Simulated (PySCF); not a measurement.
Gas-phase reaction: 2 H2CSiH2 + 2 CH3 = (CH3)2Si + ethylsilane

Energies from PySCF (xtb for GFN2), thermal terms from the rigid-rotor harmonic-oscillator model, ideal gas at 1 bar. † marks an energy on the PBE0/def2-TZVP geometry and frequencies; other levels use their own. MP2 freezes the core. Open shells (unrestricted): CH3 (multiplicity 2); the rest are closed-shell singlets. GFN2 has no spin-polarisation term. H2CSiH2, (CH3)2Si: computed as isolated molecules; such fragments, hydroxides, amides, oligomers or adducts are transient or little studied in the gas. MP2 isn't extrapolated to the basis-set limit.

GFN2-xTB gives ΔH°(298 K) = -679 kJ.

What do PBE/def2-SVP, MP2/def2-SVP†, HF/def2-TZVP† give?

PBE/def2-SVP: -581 kJ; MP2/def2-SVP†: -579 kJ; HF/def2-TZVP†: -448 kJ. For scale, ΔH°(298 K) is -679 kJ at this level, -591 kJ at ωB97M-V/def2-TZVP†, and runs from -679 to -448 kJ over the 20 levels computed († marks an energy on the PBE0/def2-TZVP geometry).
